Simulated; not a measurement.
**V2CCl2 MXene monolayer in a perpendicular field**

What dipole does a perpendicular field induce in the V2CCl2 MXene monolayer? A positive field points along +c.

Calculated with an electronic-structure code; plane-wave DFT, PBE-D3(BJ), built-in PAW.

## (1) Set-up

The cell holds 5 atoms: 2 Cl, 2 V and 1 C. Cell: a = 3.012 Å, b = 3.012 Å, c = 42.376 Å, α = 90.0°, β = 90.0°, γ = 120.0°. Vacuum lies along c.

As a file:

```cif
data_structure
_symmetry_space_group_name_H-M 'P 1'
_symmetry_Int_Tables_number 1
_cell_length_a 3.0122
_cell_length_b 3.0122
_cell_length_c 42.3763
_cell_angle_alpha 90.000
_cell_angle_beta 90.000
_cell_angle_gamma 120.000
_cell_volume 332.97
loop_
_atom_site_label
_atom_site_type_symbol
_atom_site_fract_x
_atom_site_fract_y
_atom_site_fract_z
_atom_site_occupancy
Cl1 Cl 0.33333 0.66667 0.43303 1
V2 V 0.66667 0.33333 0.47195 1
C3 C 0.00000 0.00000 0.50000 1
V4 V 0.33333 0.66667 0.52805 1
Cl5 Cl 0.66667 0.33333 0.56697 1
```

## (2) Relaxation

The starting cell is a guess, so the in-plane lattice and the atoms are relaxed first, with the slab cut off from its images along the normal.

input.yaml

```yaml
crystal:
  lattice:
    - [3.012152, 0.0, 0.0]
    - [-1.506076, 2.6086001521, 0.0]
    - [0.0, 0.0, 42.3762756967]
  atoms:
    - { symbol: Cl, position: [0.3333333333, 0.6666666667, 0.4330253119] }
    - { symbol: V, position: [0.6666666667, 0.3333333333, 0.4719532944], spin: 2.0 }
    - { symbol: C, position: [0.0, 0.0, 0.5] }
    - { symbol: V, position: [0.3333333333, 0.6666666667, 0.5280467056], spin: 2.0 }
    - { symbol: Cl, position: [0.6666666667, 0.3333333333, 0.5669746881] }
  periodic: [true, true, false]
magnetization:
  spin_polarized: true
kpoints:
  mp_grid: { grid: [12, 12, 1] }
hamiltonian:
  xc: pbe
  dispersion: d3bj
scf:
  occupations: { method: fermi_dirac, width: 0.05 }
  convergence: { dr2_threshold: 1.0e-09 }
relax:
  f_tol: 0.004
  max_steps: 90
  cell: {}
output:
  write_potential: true
  write_density: true
  volumetric_format: npy
```

On the command line:

```bash
$ dft run input.yaml --threads 2 --pin off --max-ram 3072MiB --backend cpu --events-out ev --progress --plain --runs-dir out
```

Numbers of over 12 decimals in the logs are rounded to 6 here.

Log:

```text
Warning: relax.cell: scf.convergence.dr2_threshold = 1e-9 eV is looser than the 2.03462426171e-10 eV advised for a relaxation that steers and ends on the stress (1e-10 eV for each atom of the cell: 5, times the square of relax.cell.stress_2d_tol = 0.05 N/m over 15.7 Å (the atoms' height at the walk's start and 5 Å past either face), 3.190e-2 GPa, over a crystal's default 0.05). What an SCF threshold leaves in a stress goes as its square root, and in the free energy as the threshold itself, and one threshold admits the most on a small cell: [figures from the program's tests cut] Set scf.convergence.dr2_threshold to 2.03462426171e-10 eV or tighter. [rest of the remark cut]
Engine: dft, aarch64-unknown-linux-gnu
Pseudopotentials: kind: paw
Pseudopotential: Cl, paw, valence charge 7, recommended cutoff 420 eV (normal), Cl.paw
Pseudopotential: V, paw, valence charge 13, recommended cutoff 420 eV (normal), V.paw
Pseudopotential: C, paw, valence charge 4, recommended cutoff 420 eV (normal), C.paw
Functional definition: PBE
  parameter kappa = 0.804
  parameter beta = 0.066725
  exchange = pbe_x(kappa = kappa, mu = beta*pi^2/3)
  correlation = pbe_c(beta = beta)
Crystal: 5 atoms, lattice volume = 332.972 Å³
Basis set: ecut = 420 eV, 6273 PW (Γ), exchange–correlation on 48×48×576 points (8 copies of the dense FFT grid, shifted against one another)
Bands: 29, of which v1, the nominal top of the filled ones, is band 22 counted from 1 (21 counted from 0)
Symmetry: 12 space group operations
Space group: P-3m1 (ITA 164), of the structure as read, at distance tolerance 6.9e-5 Å
Magnetic group: BNS 164.85 (UNI 1315), of the structure as read, at distance tolerance 6.9e-5 Å
k-points: 19 of 144
Non-local potential: Cl, projectors of the file, l = 0: 2, l = 1: 2, l = 2: 2
Non-local potential: V, projectors of the file, l = 0: 3, l = 1: 2, l = 2: 3, l = 3: 1
Non-local potential: C, projectors of the file, l = 0: 2, l = 1: 2, l = 2: 1
PAW form: soft (Blöchl's): semilocal exchange-correlation on the pseudo side does not see the compensation charge
PAW one-centre angular grid: Cl, 110 points (default); XC on 64 Gauss nodes
PAW one-centre angular grid: V, 590 points (default); XC on 64 Gauss nodes
PAW one-centre angular grid: C, 110 points (default); XC on 64 Gauss nodes
Initial density: superposition of atomic densities (neutral atoms: chi_scale 0, normalization atom)
Starting moments: Σ|m| = 4 μB on 2 of 5 sites
Initial wavefunctions: pseudopotential atomic-orbital guess
Functional: x = pbe(κ = 0.804, μ = 0.219515), c = pbe(β = 0.066725)
SCF iter   1: F=—  HF=-8243.920881 eV  |F-HF|=—  |Δ(HF+E_count)|=         —  Δρ=3.52e-2 (↑3.52e-2 ↓2.47e-2)  dr2=2.27e1  dr2_m=7.12e-1  M=2.405 μB ∫|m|=2.778 μB  β_m=0.30  ethr=3.10e-3  ⟨swp⟩=17.0  Hψ=9020  notcnv=0
Mixer restart at iter 1: flushing history
preconditioner: auto → LDOS  [metal: Δε(μ)=0.045 eV  Ē_g=9.132 eV  σ=0.050 eV  W_gap=0.22  n_scr=26 (ndim 8)  ℏωp=10.8 eV  f_vac=0.778  D(μ)=2.68/eV (n_scr^D=16)]
spin=Collinear: LDOS preconditioning applied to the charge; magnetization (m = ρ↑ − ρ↓) channel mixes plain (no charge-response kernel on spin).
SCF iter   2: F=—  HF=-8240.548241 eV  |F-HF|=—  |Δ(HF+E_count)|=    3.37e0  Δρ=2.11e-2 (↑2.11e-2 ↓1.46e-2)  dr2=6.14e0  dr2_m=3.77e-1  M=2.337 μB ∫|m|=2.649 μB  β_m=0.47  ethr=3.10e-3  ⟨swp⟩=3.2  Hψ=2233  notcnv=0  defer=34
SCF iter   3: F=—  HF=-8239.575460 eV  |F-HF|=—  |Δ(HF+E_count)|=   9.73e-1  Δρ=6.61e-3 (↑6.61e-3 ↓5.79e-3)  dr2=5.74e-2  dr2_m=1.00e-1  M=2.067 μB ∫|m|=2.327 μB  β_m=0.63  ethr=3.10e-3  ⟨swp⟩=3.4  Hψ=2508  notcnv=0  defer=38
SCF iter   4: F=—  HF=-8240.259401 eV  |F-HF|=—  |Δ(HF+E_count)|=         —  Δρ=1.84e-2 (↑1.84e-2 ↓1.51e-2)  dr2=7.48e-2  dr2_m=8.50e-1  M=0.685 μB ∫|m|=0.899 μB  β_m=1.00  ethr=1.30e-4  ⟨swp⟩=3.9  Hψ=3081  notcnv=0  defer=32  κ⁻¹=2.8e-3(r=2)
SCF iter   5: F=—  HF=-8240.006896 eV  |F-HF|=—  |Δ(HF+E_count)|=   2.53e-1  Δρ=1.96e-3 (↑1.80e-3 ↓1.96e-3)  dr2=3.73e-2  dr2_m=4.30e-3  M=0.624 μB ∫|m|=0.699 μB  β_m=0.63  ethr=1.14e-4  ⟨swp⟩=3.7  Hψ=2770  notcnv=0  defer=32
SCF iter   6: F=—  HF=-8240.004241 eV  |F-HF|=—  |Δ(HF+E_count)|=   2.65e-3  Δρ=1.34e-3 (↑1.34e-3 ↓3.47e-4)  dr2=1.79e-2  dr2_m=1.26e-3  M=0.588 μB ∫|m|=0.640 μB  β_m=0.61  ethr=8.49e-5  ⟨swp⟩=5.2  Hψ=3017  notcnv=0  defer=1
SCF iter   7: F=—  HF=-8240.006769 eV  |F-HF|=—  |Δ(HF+E_count)|=   2.53e-3  Δρ=5.43e-4 (↑5.43e-4 ↓2.92e-4)  dr2=1.87e-3  dr2_m=3.93e-4  M=0.574 μB ∫|m|=0.616 μB  β_m=0.64  ethr=4.07e-5  ⟨swp⟩=2.6  Hψ=1939  notcnv=0
SCF iter   8: F=—  HF=-8240.007624 eV  |F-HF|=—  |Δ(HF+E_count)|=   8.55e-4  Δρ=2.83e-4 (↑1.39e-4 ↓2.83e-4)  dr2=6.75e-4  dr2_m=4.60e-5  M=0.553 μB ∫|m|=0.584 μB  β_m=0.57  ethr=4.24e-6  ⟨swp⟩=3.2  Hψ=2381  notcnv=0
SCF iter   9: F=—  HF=-8240.007668 eV  |F-HF|=—  |Δ(HF+E_count)|=   4.43e-5  Δρ=1.84e-4 (↑1.12e-4 ↓1.84e-4)  dr2=2.25e-4  dr2_m=4.45e-5  M=0.546 μB ∫|m|=0.575 μB  β_m=0.78  ethr=1.53e-6  ⟨swp⟩=2.4  Hψ=1542  notcnv=0
SCF iter  10: F=—  HF=-8240.007735 eV  |F-HF|=—  |Δ(HF+E_count)|=   6.68e-5  Δρ=7.00e-5 (↑5.84e-5 ↓7.00e-5)  dr2=2.82e-5  dr2_m=8.41e-6  M=0.533 μB ∫|m|=0.559 μB  β_m=0.68  ethr=5.10e-7  ⟨swp⟩=3.2  Hψ=2220  notcnv=0
SCF iter  11: F=—  HF=-8240.007733 eV  |F-HF|=—  |Δ(HF+E_count)|=   1.74e-6  Δρ=1.84e-5 (↑1.84e-5 ↓1.57e-5)  dr2=1.22e-6  dr2_m=7.66e-7  M=0.537 μB ∫|m|=0.565 μB  β_m=0.73  ethr=6.40e-8  ⟨swp⟩=3.1  Hψ=2180  notcnv=0
SCF iter  12: F=—  HF=-8240.007734 eV  |F-HF|=—  |Δ(HF+E_count)|=   7.79e-7  Δρ=6.46e-6 (↑6.46e-6 ↓5.06e-6)  dr2=3.71e-7  dr2_m=6.56e-8  M=0.538 μB ∫|m|=0.566 μB  β_m=0.81  ethr=2.78e-9  ⟨swp⟩=3.6  Hψ=2559  notcnv=0
SCF iter  13: F=—  HF=-8240.007734 eV  |F-HF|=—  |Δ(HF+E_count)|=   2.61e-7  Δρ=1.93e-6 (↑1.93e-6 ↓1.37e-6)  dr2=6.57e-9  dr2_m=6.53e-9  M=0.537 μB ∫|m|=0.565 μB  β_m=0.80  ethr=8.44e-10  ⟨swp⟩=2.8  Hψ=2024  notcnv=0
SCF iter  14: F=—  HF=-8240.007734 eV  |F-HF|=—  |Δ(HF+E_count)|=   1.03e-8  Δρ=6.14e-7 (↑5.57e-7 ↓6.14e-7)  dr2=3.21e-10  dr2_m=9.65e-10  M=0.537 μB ∫|m|=0.565 μB  β_m=0.86  ethr=1.49e-11  ⟨swp⟩=3.9  Hψ=2797  notcnv=0
SCF iter  15: F=-8240.007734 eV  HF=-8240.007734 eV  |F-HF|=3.77e-10  |Δ(HF+E_count)|=   4.36e-9  Δρ=1.29e-7 (↑1.29e-7 ↓1.27e-7)  dr2=1.43e-10  dr2_m=1.15e-11  M=0.537 μB ∫|m|=0.565 μB  ethr=1.00e-12  ⟨swp⟩=7.9  Hψ=8523  notcnv=0
SCF 1 converged in 15 iterations: F = -8240.007734 eV  dr2 = 1.43e-10
  greatest PAW one-centre occupation: 1.000 electrons in one spin orbital (limit 2), on the V atom at site 3 (counted from 0), in its partial waves of l = 0
[...]
relax step   7: F+E_penalty+E_count = -8240.82959660 eV  Δ(F+E_penalty+E_count) = +2.353e-5 eV  max|allowed force component| = 2.232e-4 eV/Å  Δτ_max = 0.0011 Å  P = +0.005 N/m  Ω = 360.721 Å³  energy of the carried Pulay correction = -5.411e-5 eV  fix = [c, alpha, beta]  reactions: c +0.000 N/m  (8 SCF iters, accepted)
iter 1 solved again at ethr=1.32e-7 eV; its pass at ethr=3.10e-3 eV (dr2=5.80e-5 eV) is discarded
SCF iter   1: F=—  HF=-8240.829538 eV  |F-HF|=—  |Δ(HF+E_count)|=         —  Δρ=4.21e-6 (↑4.21e-6 ↓4.19e-6)  dr2=8.85e-9  dr2_m=1.21e-10  M=-0.000 μB ∫|m|=0.000 μB  β_m=0.65  ethr=1.32e-7  ⟨swp⟩=6.1  Hψ=13072  notcnv=0
eigensolver tolerance schedule: the retry pair's looser diagonalisation over-reported the residual by 6552.21 of it (diagonalisation noise at 0.39 of the residual, at the tolerance the schedule requests for it); recorded, not acted on — ethr = c·dr2/N_el stays at c = 1.0e-1
preconditioner: auto → LDOS  [metal: Δε(μ)=0.104 eV  Ē_g=8.160 eV  σ=0.050 eV  W_gap=0.40  n_scr=22 (ndim 8)  ℏωp=10.3 eV  f_vac=0.792  D(μ)=2.63/eV (n_scr^D=14)]
spin=Collinear: LDOS preconditioning applied to the charge; magnetization (m = ρ↑ − ρ↓) channel mixes plain (no charge-response kernel on spin).
SCF iter   2: F=—  HF=-8240.829626 eV  |F-HF|=—  |Δ(HF+E_count)|=   8.84e-5  Δρ=1.51e-6 (↑1.51e-6 ↓1.49e-6)  dr2=1.80e-9  dr2_m=6.68e-11  M=-0.000 μB ∫|m|=0.000 μB  β_m=0.59  ethr=2.01e-11  ⟨swp⟩=6.4  Hψ=4602  notcnv=0
SCF iter   3: F=—  HF=-8240.829652 eV  |F-HF|=—  |Δ(HF+E_count)|=   2.52e-5  Δρ=3.45e-7 (↑3.45e-7 ↓3.06e-7)  dr2=1.55e-10  dr2_m=3.92e-11  M=-0.000 μB ∫|m|=0.000 μB  β_m=0.64  ethr=4.10e-12  ⟨swp⟩=3.9  Hψ=2330  notcnv=0
iter 4 met the thresholds in force, and the SCF goes on: an eigenvalue changes by 0.56 meV, over its tolerance of 0.05 meV (output.eigenvalues, Limitations)
SCF iter   4: F=-8240.829655 eV  HF=-8240.829655 eV  |F-HF|=1.12e-7  |Δ(HF+E_count)|=   3.11e-6  Δρ=7.98e-8 (↑7.98e-8 ↓4.09e-8)  dr2=1.05e-11  dr2_m=6.12e-12  M=-0.000 μB ∫|m|=0.000 μB  β_m=0.82  ethr=1.00e-12  ⟨swp⟩=12.8  Hψ=8576  notcnv=0
iter 5 met the thresholds in force, and the SCF goes on: an eigenvalue changes by 0.44 meV, over its tolerance of 0.05 meV (output.eigenvalues, Limitations)
SCF iter   5: F=-8240.829655 eV  HF=-8240.829655 eV  |F-HF|=2.48e-8  |Δ(HF+E_count)|=   8.67e-8  Δρ=3.81e-8 (↑2.69e-8 ↓3.81e-8)  dr2=5.15e-12  dr2_m=2.34e-12  M=-0.000 μB ∫|m|=0.000 μB  β_m=1.00  ethr=1.00e-12  ⟨swp⟩=7.5  Hψ=6214  notcnv=0
Mixer restart at iter 5: flushing history
SCF iter   6: F=-8240.829655 eV  HF=-8240.829655 eV  |F-HF|=1.82e-12  |Δ(HF+E_count)|=   2.48e-8  Δρ=4.94e-8 (↑4.94e-8 ↓2.80e-8)  dr2=2.72e-11  dr2_m=9.39e-13  M=-0.000 μB ∫|m|=0.000 μB  ethr=1.00e-12  ⟨swp⟩=7.6  Hψ=6216  notcnv=0
the starting moments were not kept: the SCF closed with an absolute magnetisation of 6.2e-6 μB, where they sum to 4 μB in size (2 sites). That is at most 0.1 of that sum. Measured as dr2_m measures the in/out step, that magnetisation stands 1.5e-11 eV from none, at or under the dr2_threshold of 1.0e-9 eV: it is no larger than a step whose dr2_m would equal this threshold.
SCF 8 converged in 6 iterations: F = -8240.829655 eV  dr2 = 2.72e-11
relax step   8: F+E_penalty+E_count = -8240.82965485 eV  Δ(F+E_penalty+E_count) = -5.825e-5 eV  max|allowed force component| = 2.299e-4 eV/Å  Δτ_max = 0.0000 Å  P = +0.005 N/m  Ω = 360.721 Å³  fix = [c, alpha, beta]  reactions: c +0.000 N/m  stress off target by 4.99e-3 N/m on what of the cell is left free  SCF on the basis re-selected at this cell (its energy is not comparable with the rows above)  (6 SCF iters)
basis re-selected at this cell: Δ(F+E_penalty+E_count) = -5.825e-5 eV, ΔP = -0.000 N/m vs the last step (what re-selecting the basis moved, of the pressure what is left beyond the Pulay correction that the steps carried, after the strain that the cell walked since its last selection, with what the two solves' SCF thresholds leave and, on support functions, any second-order correction that the steps lacked; it is no m [...]
WARN: The output density's exchange-correlation potential varies sharply where the density is thin. Do not read a vacuum level from v_tot or v_xc, or from such a field of the output density. On a cell that repeats whose density bears no net charge and no dipole along the vacuum's axis use v_es (v_loc + v_h of the components); under efield.dipole_correction with no amplitude use v_es + v_field, which holds any externa [...]
SCF converged after 6 iterations
an eigenvalue changed by more than its tolerance at an iteration that met the thresholds in force, so the SCF went on 2 times, its first undamped step at iteration 5: the last check found none over its tolerance
Magnetization: -0.0000 μB (22.0000 up, 22.0000 down)
Absolute magnetization: 0.0000 μB (∫|ρ↑−ρ↓|, with the PAW one-centre terms)
Spin contamination: 0.0000 ħ² per cell (⟨S²⟩ above its minimum at these occupations)
Per-site moments (μB) at R_I (Å): [(-2.0178622225762613e-8, 1.017162), (-2.246473320394458e-6, 0.845849), (2.9604631882885964e-7, 0.845849), (-2.2464733204283503e-6, 0.845849), (-2.0178622168448218e-8, 1.017162)]
Free energy (F): -8240.829655 eV
Harris-Foulkes:  -8240.829655 eV  (|F-HF|=1.82e-12)
Internal energy: -8240.807631 eV  (E = F + TS)
E sigma→0 (E₀):  -8240.818643 eV
Entropy (-TS):   -0.022024 eV (-4.405 meV/atom)
Fermi energy:    -4.527875 eV
--- Per-component energies (eV) ---
  E_band       = -1108.168364
  E_kinetic    = 1088.733943
  E_local      = -179885.591479  (includes V_loc(G=0)·N_el)
  E_nonlocal   = -9.090938
  E_hartree    = 89364.940937
  E_xc         = -525.641140
  E_vxc        = -637.796605  (∫ρ·V_xc dr)
  E_paw        = -3642.208413  (= ΣΔE_a)
  E_vpaw       = -394.305684  (= ΣTr[D̂ρ^β])
  E_aug_tail   = 0.000703  (compensation charges beyond the density's cutoff)
  E_ewald      = 85369.614843
  E_disp       = -1.566087  (pairwise vdW)
  E_smearing   = -0.022024  (= −TS)
  E_closure    = 0.000000  (closes the sum)
  Σ components = -8240.829655   (vs F -8240.829655, Δ=0.00e0)
--- Forces (eV/Å), atoms counted from 1 ---
  atom   1  Cl    -0.00000000     0.00000000     0.00022991
  atom   2  V      0.00000000    -0.00000000     0.00022863
  atom   3  C      0.00000000     0.00000000     0.00000000
  atom   4  V     -0.00000000     0.00000000    -0.00022863
  atom   5  Cl     0.00000000     0.00000000    -0.00022991
  max |Σ_I F_I| component: 2.08e-17 eV/Å
--- 2D stress c σ (N/m, compression-positive) ---
        0.004988      -0.000000       0.000000
        0.000000       0.004988       0.000000
        0.000000       0.000000       0.000000
  P = ½ c Tr σ = 0.0050 N/m
--- Band table (eV; the first three rows and the last of 38) ---
  k-point 0 ↑: bands = [... 18 lower, -6.7486, -6.7486, -5.9540, -5.9540, -4.6436, -3.7706, -3.7706, -3.6079, ... 3 higher]
  k-point 1 ↑: bands = [... 18 lower, -7.2938, -6.9880, -5.9209, -5.7500, -4.6258, -3.8909, -3.7632, -3.5655, ... 3 higher]
  k-point 2 ↑: bands = [... 18 lower, -7.9047, -7.3721, -6.1200, -5.4039, -4.5897, -4.0505, -3.7440, -3.4316, ... 3 higher]
  k-point 18 ↓: bands = [... 18 lower, -9.1680, -7.8686, -5.1491, -4.9230, -4.9230, -3.4876, -3.4876, -3.2875, ... 3 higher]
  the weakly bound empty levels are not read free of the cell's end (no_gap_told)
--- Relaxed structure (6 steps of the walk, 6 accepted, 2 SCFs on fresh bases) ---
  F+E_penalty+E_count = -8240.82965485 eV   max|allowed force component| = 2.299e-4 eV/Å   (the final SCF, on the basis selected at the relaxed cell)
  cell:  # Å, volume = 360.7212 Å³
    - [3.135156, 0, 0]
    - [-1.567578, 2.715124, 0]
    - [0, 0, 42.3762756967]
  atoms:
    - { symbol: Cl, position: [0.333333, 0.666667, 0.437748] }
    - { symbol: V, position: [0.666667, 0.333333, 0.477263] }
    - { symbol: C, position: [0, 0, 0.5] }
    - { symbol: V, position: [0.333333, 0.666667, 0.522737] }
    - { symbol: Cl, position: [0.666667, 0.333333, 0.562252] }
```

Wall time 2.5 min (2 threads of Arm Neoverse V1, shared host); peak memory 0.82 GiB; 5 min of CPU time.

Relaxation path:

```tsv
step	energy less that of the first step (eV)	largest force component (eV/Å)	volume (Å³)
1	0.0000	3.0423	332.97
2	-0.7811	0.9040	354.76
3	-0.8124	0.2463	359.64
4	-0.8154	0.0480	360.51
5	-0.8155	0.0023	360.34
6*	-0.8219	0.0041	360.34
7	-0.8219	0.0002	360.72
8*	-0.8219	0.0002	360.72
```

Relaxation steps marked * repeat the geometry before them on a plane-wave basis chosen anew for their cell, so energy and pressure can jump there.

The run keeps the 12 symmetry operations that it works with, so distortions that break them were not tested.

```tsv
cell as run	before	after	change
a (Å)	3.012	3.135	+4.1 %
b (Å)	3.012	3.135	+4.1 %
```

The atoms that moved most (Å, along periodic axes as changes of fractional coordinates times the final cell, across vacuum about the mean position):

```tsv
atom	dx	dy	dz	length
V2	0.000	0.000	0.225	0.225
V4	0.000	0.000	-0.225	0.225
Cl5	0.000	0.000	-0.200	0.200
Cl1	0.000	0.000	0.200	0.200
```

Final coordinates:

```xyz
5
Lattice="3.1352 0.0000 0.0000 -1.5676 2.7151 0.0000 0.0000 0.0000 42.3763" Properties=species:S:1:pos:R:3
Cl    0.0000    1.8101   18.5501
V     1.5676    0.9050   20.2246
C     0.0000    0.0000   21.1881
V     0.0000    1.8101   22.1516
Cl    1.5676    0.9050   23.8262
```

Numbers from this step:

* energy at zero smearing: -8240.8186 eV

The lattice constant a goes from 3.012 to 3.135 Å.

[end of part 1 of 2]

[Logs are printed without paths, hosts, clocks, repeated set-up lines and the standing remarks that a program may print on its own settings, such as how far it seeks lower states.]

[Hosts, paths, dates, database ids (printed as entryN), source tags and the programs' standing remarks are cut or masked in the printed files.]

[Maps of the electrostatic potential energy from the program leave out the sawtooth potential of an applied field or a dipole correction, so their vacuum need not be flat; planar profiles and work functions include it.]
